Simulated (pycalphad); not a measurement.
An equivalent pycalphad script:

```python
from pycalphad import Database, equilibrium, calculate, variables as v
import numpy as np
db = Database('COST507.tdb')
comps = ['ZR', 'SN', 'VA']
phases = ['BCC_A2', 'BCT_A5', 'HCP_A3', 'LIQUID', 'OMEGA', 'SN2ZR', 'SN3ZR5', 'SNZR4']
eq = equilibrium(db, comps, phases, {v.X('SN'): 0.057, v.T: np.arange(2000, 499, -25), v.P: 101325, v.N: 1}, output=['HM', 'SM'])
```

CALPHAD calculation (pycalphad, COST 507 light-alloy database (1999)), 1 atm. These are 1990s assessments: newer ones move some temperatures and phases. Phase fractions are per mole of atoms. Kinetics are ignored, which matters at the lower temperatures.

Results at three of the temperatures:

```
T = 2000.00 K, P = 101325 Pa, N = 1 mol of atoms
G = -162443 J/mol, H = 60365 J/mol, S = 111.40 J/(mol K)  (SER reference)
chemical potentials (J/mol): Zr -143928, Sn -468760
phase             fraction      x(Zr)      x(Sn)
LIQUID              0.5033     0.9317     0.0683
BCC_A2              0.4967     0.9544     0.0456
```

```
T = 1925.00 K, P = 101325 Pa, N = 1 mol of atoms
G = -154512 J/mol, H = 46235 J/mol, S = 104.28 J/(mol K)  (SER reference)
chemical potentials (J/mol): Zr -137022, Sn -443864
phase             fraction      x(Zr)      x(Sn)
BCC_A2              1.0000     0.9430     0.0570
```

```
T = 1400.00 K, P = 101325 Pa, N = 1 mol of atoms
G = -102269 J/mol, H = 29945 J/mol, S = 94.44 J/(mol K)  (SER reference)
chemical potentials (J/mol): Zr -87758, Sn -342327
phase             fraction      x(Zr)      x(Sn)
BCC_A2              1.0000     0.9430     0.0570
```

Changes of the phase set, refined by bisection:

| T (°C) | phases above | phases below |
|---|---|---|
| 1706.5 | bcc + liquid | bcc |
| 1116.3 | bcc | bcc + SNZR4 |
| 980.8 | bcc + SNZR4 | bcc + hcp |
| 974.3 | bcc + hcp | hcp |
| 968.9 | hcp | hcp + SNZR4 |

Database names, with the compositions (at.%) that they take in these runs: SNZR4: Zr 80 Sn 20. BCC_A2 is bcc.
